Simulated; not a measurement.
# Stack of 2H-ZrBr2 under alpha-Ga2S3 ferroelectric layer, upper layer turned by 180° in a perpendicular field, part 2 of 2

Aim: how the stack of 2H-ZrBr2 under alpha-Ga2S3 ferroelectric layer, upper layer turned by 180° screens a field along its normal, and what the field does to its bands. A positive field points along +c.

Plane-wave DFT, PBE-D3(BJ), built-in PAW.

So far. Step 2 (Relaxing the slab): The lattice constant a goes from 3.724 to 3.571 Å.

## 3. Atoms held, field 0, start network

A sawtooth potential applies the field, turning back in the middle of the vacuum. With the dipole correction the typed value is the field outside the slab. The induced dipole is small, so the SCF threshold is tight.

The cell differs from the one that the last finished run ended in (c 57.046 → 31.263 Å).

Input file input.yaml:

```yaml
crystal:
  lattice:
    - [3.5711864782, 0.0, 0.0]
    - [-1.7855932391, 3.0927382118, 0.0]
    - [0.0, 0.0, 31.2626437166]
  atoms:
    - { symbol: Br, position: [0.3333333333, 0.6666666667, 0.2878835226] }
    - { symbol: Zr, position: [0.0, 0.0, 0.3459279856] }
    - { symbol: Br, position: [0.3333333333, 0.6666666667, 0.4038385689] }
    - { symbol: S, position: [0.3333333333, 0.6666666667, 0.5209607186] }
    - { symbol: Ga, position: [0.0, 0.0, 0.5553732158] }
    - { symbol: S, position: [0.0, 0.0, 0.6257568546] }
    - { symbol: Ga, position: [0.6666666667, 0.3333333333, 0.6750485793] }
    - { symbol: S, position: [0.3333333333, 0.6666666667, 0.7121164774] }
kpoints:
  mp_grid: { grid: [12, 12, 1] }
  band_path:
    path: [[0, 0, 0], [0.5, 0, 0], [0.33333333, 0.33333333, 0], [0, 0, 0]]
    npoints: 16
hamiltonian:
  xc: pbe
  dispersion: d3bj
scf:
  occupations: { method: fermi_dirac, width: 0.02585 }
  convergence: { dr2_threshold: 1.0e-10 }
efield:
  axis: 3
  dipole_correction: true
  ramp_position: 0.97
  ramp_width: 0.06
  amplitude: 0
output:
  dos: { projected: true, e_range: [-6, 5] }
  write_potential: true
  write_density: true
  volumetric_format: npy
  elf: true
```

Started as:

```console
$ dft run input.yaml --threads 4 --pin off --max-ram 6144MiB --backend cpu --events-out ev --progress --plain --runs-dir out
```

Numbers of over 12 decimals in the logs are rounded to 6 here.

What it wrote:

```text
[...]
Crystal: 8 atoms, lattice volume = 345.288 Å³
Basis set: ecut = 420 eV, 6675 PW (Γ)
Bands: 43, of which v1, the nominal top of the filled ones, is band 35 counted from 1 (34 counted from 0)
Symmetry: 6 space group operations
[...]
k-points: 19 of 144 (time reversal used)
[...]
SCF iter   1: F=—  HF=-20031.493681 eV  |F-HF|=—  |Δ(HF+E_count)|=         —  Δρ=1.85e-3  dr2=1.17e-2  ethr=1.77e-3  p=-0.119 e·Å  D=-6.23e-2 V/Å  ΔV_dip=1.95 eV  dr2_dipole=5.76e-4  V_vac-E_F(+/−)=5.13/3.18 eV  ⟨swp⟩=10.3  Hψ=4260  notcnv=0  defer=3
efield: sawtooth ramp at fractional position 0.9700 (set: `efield.ramp_position`, or a place that a band, a saddle search or an elastic batch's reference lends), width 0.0600; the density the first Hamiltonian is built on has a dipole p = -0.119 e·Å; the dipole correction subtracts the counter field D = -6.23e-2 V/Å, which shifts the + side's vacuum level by +1.95 eV against the − side's; the planar-averaged density in the ramp window peaks in size at 2.0e-5 e/Å³
[...]
SCF iter   2: F=—  HF=-20031.498972 eV  |F-HF|=—  |Δ(HF+E_count)|=   5.29e-3  Δρ=9.35e-4  dr2=2.38e-3  ethr=1.68e-5  p=-0.104 e·Å  D=-5.46e-2 V/Å  ΔV_dip=1.71 eV  dr2_dipole=1.87e-5  V_vac-E_F(+/−)=5.11/3.40 eV  ⟨swp⟩=3.1  Hψ=1767  notcnv=0  defer=24
[...]
SCF iter  11: F=-20031.501281 eV  HF=-20031.501281 eV  |F-HF|=6.91e-11  |Δ(HF+E_count)|=  4.04e-10  Δρ=1.30e-7  dr2=6.09e-11  ethr=1.00e-12  p=-0.093 e·Å  D=-4.88e-2 V/Å  ΔV_dip=1.53 eV  dr2_dipole=4.46e-13  V_vac-E_F(+/−)=5.09/3.56 eV  ⟨swp⟩=11.2  Hψ=3336  notcnv=0
SCF 1 converged in 11 iterations: F = -20031.501281 eV  dr2 = 6.09e-11
[...]
NSCF: frozen V_eff on 49 k-points
efield: sawtooth ramp at fractional position 0.9700 (kept from the solve that this one continues, or follows in the run), width 0.0600; the density the first Hamiltonian is built on has a dipole p = -0.093 e·Å; the dipole correction subtracts the counter field D = -4.88e-2 V/Å, which shifts the + side's vacuum level by +1.53 eV against the − side's; the planar-averaged density in the ramp window peaks in size at 5.7e-7 e/Å³
[...]
SCF converged after 11 iterations
Free energy (F): -20031.501281 eV
[...]
Internal energy: -20031.501230 eV  (E = F + TS)
E sigma→0 (E₀):  -20031.501255 eV
Entropy (-TS):   -0.000051 eV (-0.006 meV/atom)
Fermi energy:    2.254520 eV
Dipole field:    D = -0.048843 V/Å  (p = -0.093201 e·Å, saw-weighted, corrected)
Work function:   Φ+ = 5.0898 eV   Φ− = 3.5628 eV
Levels:          The Fermi level and band energies are counted from a zero that moves with the ramp; work functions are not
[...]
--- Band table (eV; the first three rows and the last of 19) ---
  k-point 0: bands = [... 31 lower, 0.3047, 0.4296, 0.4296, 1.6168, 2.4884, 3.2800, 3.2800, 3.8312, ... 4 higher]
  k-point 1: bands = [... 31 lower, 0.0083, 0.2305, 0.5721, 1.6197, 2.8451, 3.2000, 3.3286, 3.7769, ... 4 higher]
  k-point 2: bands = [... 31 lower, -0.4220, -0.2575, 0.6035, 1.5406, 3.0838, 3.3368, 3.4982, 3.7622, ... 4 higher]
  k-point 18: bands = [... 31 lower, -1.8868, -1.4066, 0.1026, 2.1189, 3.0192, 3.7950, 3.9127, 4.1855, ... 4 higher]
```

Run time: 38 s. Hardware: 4 threads of Intel Xeon at 2.50GHz (Skylake/Cascade Lake), shared host; peak memory 1 GiB; 2.4 min of CPU time.

Numbers from this step:

- dipole along the normal: -0.09320 e·Å
- gap along the path: 0.2857 eV
- smallest direct gap along the path: 0.8716 eV
- step between the vacuum levels: 1.527 eV
- ionisation energy, upper face: 5.225 eV
- electron affinity, upper face: 4.940 eV
- ionisation energy, lower face: 3.698 eV
- gap, the smaller of path and mesh: 0.2857 eV

Running mean over a fixed 2.7 Å (it still follows the layers) of the planar mean; the ramp of the sawtooth is left out. Electron's electrostatic potential energy less the Fermi level against z:

```csv
z (Å),electron's electrostatic potential energy less the Fermi level (eV)
4,3.56
5,3.56
6,3.53
7,2.76
8,-2.21
9,-5.91
10,-10.3
11,-8.99
12,-9.46
13,-4.46
14,-0.456
15,-0.0457
16,-4.43
17,-6.61
18,-4.61
19,-3.43
20,-4.59
21,-6.08
22,-4.73
23,-0.790
24,3.63
25,5.02
26,5.09
27,5.09
28,5.09
```

The density of states has structure finer than the step of the table below, so its rows give means over 0.25 eV, whole bins alone (the curve runs from -6 to 2.13 eV). Peaks (eV: height): -5.940: 14.7, -5.720: 14.1, -4.700: 12.0, -4.130: 15.6, 0.840: 12.2, 1.530: 12.8, 1.610: 11.8.

Density of states against energy, zero at the Fermi level of the run, which the smearing sets inside the gap; means over each step:

energy (eV), density of states (states/eV a cell) and a bar:
```
    -5.75        7.5 ########################
    -5.50        5.2 ################
    -5.25        6.2 ####################
    -5.00        6.1 ####################
    -4.75        9.4 ##############################
    -4.50        6.7 #####################
    -4.25        8.0 #########################
    -4.00        8.4 ###########################
    -3.75        4.3 ##############
    -3.50        2.9 #########
    -3.25        2.2 #######
    -3.00        2.4 ########
    -2.75        3.8 ############
    -2.50        2.7 ########
    -2.25        4.1 #############
    -2.00        3.5 ###########
    -1.75        1.6 #####
    -1.50        0.0 
    -1.25        0.3 #
    -1.00        3.0 #########
    -0.75        3.4 ###########
    -0.50        0.8 ##
    -0.25        0.4 #
     0.00        0.0 
     0.25        0.7 ##
     0.50        1.4 ####
     0.75        4.6 ###############
     1.00        5.0 ################
     1.25        4.7 ###############
     1.50        6.3 ####################
     1.75        5.4 #################
     2.00        8.4 ###########################
```

Projected DOS per atom over height of the atomic layer and energy from the Fermi level. Layers: Br Zr Br S Ga S Ga S from below.

Ten even steps from '_' (0.00 states/eV) to '@' (4.12 states/eV), each cell a mean:
```
..@@..__..__..__
__%%__....______
__--__..::______
__::__..::__....
________..______
________________
________________
__--____________
__**____________
________________
__________..__..
__________==__==
__________::__==
__________::__--
__________..__::
______..__::__::
--__----__::....
==__==--__..__..
**..++--__..____
--..--::__..__..
::__::::....__..
==..==--..--....
```
Columns: height of the atomic layer (Å) from 9 to 22.3 (not evenly spaced); rows upwards: energy from the Fermi level (eV) from -5.96 to 2.14.

The electronic bands at the labelled points (eV, zero at the Fermi level of the run, which the smearing sets inside the gap):

```csv
point,band 32,band 33,band 34,band 35,band 36,band 37,band 38,band 39
Γ,-1.95,-1.82,-1.82,-0.64,0.23,1.03,1.03,1.58
halfway,-3.10,-2.63,-1.73,-0.92,0.86,1.08,1.53,1.57
M,-3.75,-2.59,-1.95,-1.17,0.15,0.54,1.49,2.03
halfway,-4.11,-3.06,-2.20,-0.69,0.78,1.19,2.00,2.17
K,-4.14,-3.66,-2.15,-0.14,0.76,1.54,1.66,1.93
halfway,-2.88,-2.58,-2.29,-0.84,0.88,1.33,1.77,1.91
Γ,-1.95,-1.82,-1.82,-0.64,0.23,1.03,1.03,1.58
```

ELF in the ca plane at fractional y = 1.000, with atoms of Zr and Ga and S within 0.2 Å of it. It is the smooth field of the valence electrons, not physical close to the nuclei.

Ten even steps from '0' (0.00) to '9' (0.87), each cell a mean:
```
00000001138857831100000000122100269635872000
00001233313787312332000001233222358999951122
00013577641232136776300024666432235788632356
00136889863222368988510157888642101233222478
00146899874233468998620157888742000011112479
00125788852121258887410046777642113566422368
00002355521464124654200013454322257999842234
00000012115888621210000000122111369878962001
00000001139716941100000000112010269502872000
```
Columns run along c (16.0 Å, from fractional 0.21 to 0.72 of the cell), rows up along a (3.6 Å). Atoms in or near the plane, at fractional coordinates: Zr at (0.35, 0.00), Ga at (0.56, 0.00), S at (0.63, 0.00).

Valence density in the ca plane at fractional y = 1.000, with atoms of Zr and Ga and S within 0.2 Å of it. It is the smooth field of the valence electrons, not physical close to the nuclei.

Ten steps, logarithmic in the rise over the least value, from '0' (0 e/Å³) to '9' (36 e/Å³), each cell a mean:
```
00000000013555310000000000002687322222210000
00000000012343210000000000001232111222210000
00000001111111111110000000011110000111100011
00000011110000011110000000111100000000001111
00000111110000011111000000111100000000001112
00000011110010011110000000111100000011001111
00000000001222100000000000011111111122110000
00000000012454310000000000001454212223210000
00000000014555410000000000002798322212210000
```
Columns run along c (16.0 Å, from fractional 0.21 to 0.72 of the cell), rows up along a (3.6 Å). Atoms in or near the plane, at fractional coordinates: Zr at (0.35, 0.00), Ga at (0.56, 0.00), S at (0.63, 0.00).

Electrostatic potential energy in the ca plane at fractional y = 1.000, with atoms of Zr and Ga and S within 0.2 Å of it. With pseudopotentials it is smooth inside the atoms' cores, unlike the true potential.

Values in eV, 5 rows by 16 columns, each cell a mean:
```
  2 -24 -33  -2   5   6   5  -1 -21 -12 -23 -20   3   5   6   7
  1  -3  -5   0   2   5   5   0  -3   1   1   1   0   1   5   7
 -1   2   2   0   0   5   4  -1   1   4   5   2  -3  -2   4   7
  2  -8 -13   0   3   5   5   1  -8  -2  -4  -3   1   3   5   7
  2 -28 -37  -3   5   6   5  -2 -22 -14 -27 -24   3   5   6   7
```
Columns run along c (16.0 Å, from fractional 0.28 to 0.79 of the cell; values clipped at the 3rd and 97th percentile), rows up along a (3.6 Å). Atoms in or near the plane, at fractional coordinates: Zr at (0.35, 0.00), Ga at (0.56, 0.00), S at (0.63, 0.00).

The gap is 0.29 eV, with the valence edge 5.23 eV and the conduction edge 4.94 eV under the upper vacuum level.

## 4. Atoms held, field 0.1 V/Å

Changes to input.yaml since step 3:

```diff
@@ -28,7 +28,6 @@
   dipole_correction: true
-  ramp_position: 0.97
-  ramp_width: 0.06
-  amplitude: 0
+  ramp_position: 0.96
+  ramp_width: 0.0752
+  amplitude: 0.1
 output:
-  dos: { projected: true, e_range: [-6, 5] }
   write_potential: true
@@ -36,2 +35 @@
   volumetric_format: npy
-  elf: true
```

What it wrote:

```text
[...]
Crystal: 8 atoms, lattice volume = 345.288 Å³
Basis set: ecut = 420 eV, 6675 PW (Γ)
Bands: 43, of which v1, the nominal top of the filled ones, is band 35 counted from 1 (34 counted from 0)
Symmetry: 6 space group operations
[...]
k-points: 19 of 144 (time reversal used)
[...]
k-point 0: bands = [... 31 lower, 0.4052, 0.5373, 0.5373, 1.5274, 2.5580, 3.1875, 3.1875, 3.7486, ... 4 higher]
  k-point 1: bands = [... 31 lower, 0.1121, 0.3336, 0.6763, 1.5285, 2.9078, 3.1155, 3.2362, 3.6835, ... 4 higher]
  k-point 2: bands = [... 31 lower, -0.3175, -0.1489, 0.7068, 1.4485, 3.0006, 3.3970, 3.4058, 3.6750, ... 4 higher]
  k-point 18: bands = [... 31 lower, -1.8266, -1.3033, 0.2128, 2.0268, 3.1081, 3.8199, 3.8720, 4.0971, ... 4 higher]
[key lines of the parts left out:]
SCF converged after 15 iterations
Free energy (F): -20031.495966 eV
Fermi energy:    2.253386 eV
Dipole field:    D = -0.006955 V/Å  (p = -0.013272 e·Å, saw-weighted, corrected)
```

Wall time 42 s (4 threads); peak memory 0.9 GiB; 2.6 min of CPU time.

The dipole is -0.0133 e·Å, 0.0799 e·Å from its value without field, and the gap 0.468 eV.

## 5. Single point, field -0.1 V/Å

Changes to input.yaml since step 4:

```diff
@@ -30,3 +30,3 @@
   ramp_width: 0.0752
-  amplitude: 0.1
+  amplitude: -0.1
 output:
```

What it wrote:

```text
[...]
Crystal: 8 atoms, lattice volume = 345.288 Å³
Basis set: ecut = 420 eV, 6675 PW (Γ)
Bands: 43, of which v1, the nominal top of the filled ones, is band 35 counted from 1 (34 counted from 0)
Symmetry: 6 space group operations
[...]
k-points: 19 of 144 (time reversal used)
[...]
k-point 0: bands = [... 31 lower, 0.2333, 0.3542, 0.3542, 1.6871, 2.4435, 3.3521, 3.3521, 3.7569, ... 4 higher]
  k-point 1: bands = [... 31 lower, -0.0652, 0.1582, 0.4988, 1.6919, 2.8006, 3.2708, 3.4008, 3.8502, ... 4 higher]
  k-point 2: bands = [... 31 lower, -0.4958, -0.3356, 0.5309, 1.6129, 3.1358, 3.3102, 3.5701, 3.8317, ... 4 higher]
  k-point 18: bands = [... 31 lower, -1.9211, -1.4797, 0.0230, 2.1903, 2.9578, 3.7445, 3.9846, 4.2556, ... 4 higher]
[key lines of the parts left out:]
SCF converged after 16 iterations
Free energy (F): -20031.514710 eV
Fermi energy:    2.258369 eV
Dipole field:    D = -0.092384 V/Å  (p = -0.176286 e·Å, saw-weighted, corrected)
```

Elapsed: 35 s, on 4 threads; peak memory 0.9 GiB; 2.2 min of CPU time.

The dipole is -0.176 e·Å, -0.0831 e·Å from its value without field, and the gap 0.151 eV.

## 6. Response, atoms held

This step: plane-wave DFT, PBE-D3(BJ), built-in PAW; response to a field along the normal, atoms held.

The dipoles give the slope, and the difference of two potentials shows where the field is screened.

Numbers from this step:

| Item | Value |
| --- | --- |
| equivalent conductor thickness p/(ε₀AE) | 13.35 Å |
| distance between the outer atoms | 13.26 Å |

Table of dipole of the cell by applied field:

```csv
applied field (V/Å),dipole of the cell (e·Å)
-0.1000,-0.176
0.0000,-0.0932
0.1000,-0.0133
```

Local field over the applied field, running mean. From the potentials at -0.1 and 0.1 V/Å; running mean over 2.8 Å. The local field over applied field by z:

```csv
z (Å),local field over applied field
5,0.995
6,0.964
7,0.805
8,0.502
9,0.227
10,0.108
11,0.0938
12,0.0968
13,0.224
14,0.383
15,0.372
16,0.206
17,0.106
18,0.0930
19,0.0762
20,0.0652
21,0.0674
22,0.163
23,0.416
24,0.739
25,0.947
26,0.994
27,0.999
```

The induced electron density oscillates, so the rows of the table below give means over windows of 1 Å about each position, cut where the curve ends. Its maxima inside the range that stand out by 2 % of the span (Å: e/Å³ per V/Å): 8.0: 0.00353, 10.7: 6.0e-4, 11.7: 7.0e-4, 15.3: 0.00266, 18.4: 0.00107, 19.5: 8.7e-4, 21.3: 0.0011. Its minima: 9.8: -0.00101, 11.1: -5.9e-5, 13.6: -0.00261, 17.5: -0.00139, 19.0: 1.6e-4, 20.3: -0.00171, 23.2: -0.00365.

Electrons, planar mean, per unit field. The induced electron density by z; means over each step:

```csv
z (Å),induced electron density (e/Å³ per V/Å)
5,2.1e-5
6,1.6e-4
7,0.00109
8,0.00300
9,9.5e-4
10,-4.6e-4
11,2.7e-4
12,1.8e-4
13,-0.00138
14,-0.00151
15,0.00170
16,0.00132
17,-5.3e-4
18,1.8e-4
19,5.1e-4
20,-7.0e-4
21,5.3e-4
22,-5.4e-4
23,-0.00288
24,-0.00163
25,-2.4e-4
26,-2.4e-5
27,-2.9e-6
```

The smaller of the gaps on the path and on the k-mesh, counted as 0 under 0.03 eV. The gap by applied field:

```csv
applied field (V/Å),gap (eV)
-0.1000,0.151
0.0000,0.286
0.1000,0.468
```

By hand: between -0.1 and 0.1 V/Å the dipole changes by 0.1630 e·Å, a slope of 0.8151 e·Å²/V. A perfect conductor of thickness t has p = ε₀AEt, so t = 180.95 × 0.8151 / 11.045 = 13.35 Å (e/ε₀ = 180.95 V·Å, A in Å²).

The induced dipole is that of a conductor 13.35 Å thick.

## 7. Summary of results

| Item | Value |
| --- | --- |
| gap without field | 0.286 eV |
| ionisation energy, upper face | 5.23 eV |
| electron affinity, upper face | 4.94 eV |
| step between the vacuum levels | 1.53 eV |
| equivalent conductor thickness, atoms held | 13.4 Å |

The induced dipole equals that of a perfect conductor 13.35 Å thick, while the outer atoms lie 13.26 Å apart; an out-of-plane ε follows only once a thickness t is chosen, by 1 − 1/ε = 13.35 Å / t. The two faces differ: the vacuum level above lies 1.53 eV higher than the one below. The gap goes from 0.29 eV to 0.15 eV at -0.1 V/Å. With the field reversed the gap is 0.47 eV at 0.1 V/Å. Semilocal functionals give gaps that are too small, and excitons are not included. Spin-orbit coupling is left out.

[Logs are printed without paths, hosts, clocks, repeated set-up lines and the standing remarks that a program may print on its own settings, such as how far it seeks lower states.]

[Hosts, paths, dates, database ids (printed as entryN), source tags and the programs' standing remarks are cut or masked in the printed files.]

[Maps of the electrostatic potential energy from the program leave out the sawtooth potential of an applied field or a dipole correction, so their vacuum need not be flat; planar profiles and work functions include it.]

[The density of states shown here was stored with 400 of the rows of the run's finer table, so its peaks can read low, often by over a quarter, or be missed, and its means over a window can be off by a tenth or more.]
